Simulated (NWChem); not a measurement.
```tsv
	SMILES	formula	geometry optimised at
A	[SeH][Zn][SeH]	ZnH2Se2	B3LYP/6-31G* (spherical d)
B	[CH3][Al]([F])[N]=C=O	C2H3AlFNO	PBE0/def2-SVP
C	C[Si@H](O)CF	C2H7FOSi	PBE-D3(BJ)/def2-SVP
D	O1[SiH2]C=C1C#C	C4H4OSi	PBE0/def2-SVP
```

### Question
Rank by dipole moment, lowest first, as NWChem gives it at PBE0/aug-cc-pVDZ. Flexible species stand in one conformer each, which need not be the lowest.

### Answer
A (0.71 D), D (1.23 D), C (1.93 D), B (2.88 D)
